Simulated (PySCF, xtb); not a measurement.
(Z)-pent-2-enenitrile (C5H7N), SMILES CC/C=C\C#N. One conformer was computed; it need not be the lowest.

Harmonic wavenumbers (cm⁻¹) from GFN2-xTB in xtb at its own minimum, in rising order: 46, 139, 194, 229, 347, 385, 540, 644, 773, 833, 910, 917, 989, 1064, 1081, 1111, 1218, 1238, 1298, 1354, 1411, 1468, 1498, 1502, 1668, 2369, 2945, 2994, 3032, 3039, 3047, 3050, 3063.

**Question.** What does PBE-D3(BJ)/def2-SVP run with PySCF 2.14.0 give at its own minimum? (Estimate from the structure and the level; the computed values follow.)

**Answer.** 54, 138, 208, 240, 353, 382, 562, 651, 737, 782, 855, 950, 958, 1017, 1047, 1095, 1198, 1236, 1277, 1343, 1363, 1402, 1420, 1430, 1646, 2262, 2957, 2974, 3027, 3063, 3074, 3085, 3113. Paired by order, the mean absolute difference is 30 cm⁻¹ and the zero-point energies are 66.3 and 65.6 kcal/mol.
